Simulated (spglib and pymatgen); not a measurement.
Sn7Ru3: a form to analyse

```
CELL_PARAMETERS angstrom
     -4.70289     4.70289     4.70289
      4.70289    -4.70289     4.70289
      4.70289     4.70289    -4.70289
ATOMIC_POSITIONS crystal
  Sn 0.75000 0.50000 0.25000
  Sn 0.25000 0.50000 0.75000
  Sn 0.50000 0.25000 0.75000
  Sn 0.50000 0.75000 0.25000
  Sn 0.25000 0.75000 0.50000
  Sn 0.75000 0.25000 0.50000
  Sn 0.32122 0.32122 0.32122
  Sn 0.67878 0.67878 0.67878
  Sn 0.32122 0.00000 0.00000
  Sn 0.67878 0.00000 0.00000
  Sn 0.00000 0.00000 0.67878
  Sn 0.00000 0.00000 0.32122
  Sn 0.00000 0.32122 0.00000
  Sn 0.00000 0.67878 0.00000
  Ru 0.34488 0.34488 0.00000
  Ru 0.65512 0.65512 0.00000
  Ru 0.00000 0.34488 0.34488
  Ru 0.00000 0.65512 0.65512
  Ru 0.34488 0.00000 0.34488
  Ru 0.65512 0.00000 0.65512
```

Q: Give the reciprocal lattice vectors (with 2π) and the volume of the Brillouin zone.

A: rows in 1/Å:
```
0.0000  0.6680  0.6680
0.6680  0.0000  0.6680
0.6680  0.6680  0.0000
```

Zone volume 0.5962 Å⁻³.

Q: How many irreducible k-points remain of a Γ-centred 8×8×8 mesh, with time reversal?

A: 29 of 512.

Structure: Materials Project mp-22344, relaxed with DFT. Worked out with spglib and pymatgen to 0.01 Å.
